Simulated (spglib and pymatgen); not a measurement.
# YbHgPb in P6₃/mmc

```cif
data_Hg2Pb2Yb2
_chemical_formula_sum 'Yb2 Hg2 Pb2'
_space_group_name_H-M_alt 'P63/mmc'
_space_group_IT_number 194
_space_group_name_Hall '-P 6c 2c'
_cell_length_a 5.12482
_cell_length_b 5.12482
_cell_length_c 7.38209
_cell_angle_alpha 90.000
_cell_angle_beta 90.000
_cell_angle_gamma 120.000
loop_
_atom_site_label
_atom_site_type_symbol
_atom_site_symmetry_multiplicity
_atom_site_Wyckoff_symbol
_atom_site_fract_x
_atom_site_fract_y
_atom_site_fract_z
_atom_site_occupancy
Yb1 Yb 2 a 0.00000 0.00000 0.00000 1
Hg1 Hg 2 c 0.33333 0.66667 0.25000 1
Pb1 Pb 2 d 0.66667 0.33333 0.25000 1
```

**Question.** Describe the stacking of atomic layers parallel to (100) and the surface mesh of an ideal cut.

**Answer.** Surface mesh 5.125 Å × 7.382 Å, angle 90.0°, area 37.83 Å². The stacking repeats (up to a lateral shift) every 4.438 Å. Layers (atoms within 0.1 Å grouped), per mesh:

```tsv
layer	height (Å)	atoms	gap to next (Å)
1	0.00	Pb Hg	1.48
2	1.48	Hg Pb	1.48
3	2.96	Yb2	1.48
```

Structure: Materials Project mp-571493, relaxed with DFT. Analysis: spglib and pymatgen, 0.01 Å.
